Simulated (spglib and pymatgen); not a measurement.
```cif
data_Al2B4Ir10Sc4
_chemical_formula_sum 'Sc4 Al2 B4 Ir10'
_space_group_name_H-M_alt 'P4/mbm'
_space_group_IT_number 127
_space_group_name_Hall '-P 4 2ab'
_cell_length_a 9.44962
_cell_length_b 9.44962
_cell_length_c 3.02599
_cell_angle_alpha 90.000
_cell_angle_beta 90.000
_cell_angle_gamma 90.000
loop_
_atom_site_label
_atom_site_type_symbol
_atom_site_symmetry_multiplicity
_atom_site_Wyckoff_symbol
_atom_site_fract_x
_atom_site_fract_y
_atom_site_fract_z
_atom_site_occupancy
Sc1 Sc 4 g 0.17563 0.32437 0.00000 1
Al1 Al 2 a 0.00000 0.00000 0.00000 1
B1 B 4 g 0.37504 0.12496 0.00000 1
Ir1 Ir 8 j 0.21546 0.07039 0.50000 1
Ir2 Ir 2 c 0.00000 0.50000 0.50000 1
```

List the strongest reflections for Fe Kα radiation (λ = 1.93735 Å).

Simulated powder pattern, Fe Kα, λ = 1.93735 Å (kinematic, ideal powder, no thermal factors, no anomalous dispersion; the 30 strongest lines at most, above 1 %, up to 2θ = 90°):

```
2θ (°)  d (Å)  I/Imax (%)    hkl
------  -----  ----------  -----
16.67   6.682         3.7  (110)
23.66   4.725         3.1  (200)
26.50   4.226          38  (210)
33.71   3.341          14  (220)
37.34   3.026         100  (001)
37.83   2.988          53  (310)
43.38   2.621          54  (320)
44.69   2.548         4.7  (201)
46.37   2.460          50  (211)
48.41   2.362          18  (400)
50.00   2.292          87  (410)
51.18   2.243          24  (221)
51.56   2.227          17  (330)
54.21   2.126          89  (311)
54.57   2.113          45  (420)
58.54   1.981          60  (321)
62.69   1.862          20  (401)
64.04   1.827          48  (411)
65.37   1.794         7.5  (331)
67.99   1.732          33  (421)
70.88   1.670         1.0  (440)
73.41   1.621         1.1  (530)
79.62   1.513          23  (002)
80.83   1.494          13  (620)
82.05   1.476         9.3  (540)
85.69   1.424         4.0  (212)
86.89   1.409          17  (630)
87.80   1.397         7.8  (601)
89.31   1.378         2.4  (222)
```

Coordinates from mp-1209025 of the Materials Project (computed, not measured). Analysis: spglib and pymatgen, 0.01 Å.
